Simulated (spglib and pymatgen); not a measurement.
```yaml
crystal:
  lattice:
    - [0.00000, 5.00889, 5.00889]
    - [5.00889, 0.00000, 5.00889]
    - [5.00889, 5.00889, 0.00000]
  atoms:
    - { symbol: Tl, position: [0.75000, 0.75000, 0.75000] }
    - { symbol: Tl, position: [0.25000, 0.25000, 0.25000] }
    - { symbol: Sn, position: [0.00000, 0.00000, 0.00000] }
    - { symbol: Cl, position: [0.75609, 0.75609, 0.24391] }
    - { symbol: Cl, position: [0.24391, 0.24391, 0.75609] }
    - { symbol: Cl, position: [0.24391, 0.75609, 0.75609] }
    - { symbol: Cl, position: [0.75609, 0.24391, 0.24391] }
    - { symbol: Cl, position: [0.75609, 0.24391, 0.75609] }
    - { symbol: Cl, position: [0.24391, 0.75609, 0.24391] }
```

Problem. Give it as an XYZ file.

Solution. 
```xyz
9
Lattice="0.0000 5.0089 5.0089 5.0089 0.0000 5.0089 5.0089 5.0089 0.0000" Properties=species:S:1:pos:R:3 pbc="T T T"
Tl     7.5133     7.5133     7.5133
Tl     2.5044     2.5044     2.5044
Sn     0.0000     0.0000     0.0000
Cl     5.0089     5.0089     7.5744
Cl     5.0089     5.0089     2.4434
Cl     7.5744     5.0089     5.0089
Cl     2.4434     5.0089     5.0089
Cl     5.0089     7.5744     5.0089
Cl     5.0089     2.4434     5.0089
```

Structure: Materials Project mp-27832, relaxed with DFT. (spglib and pymatgen; tolerance 0.01 Å.)
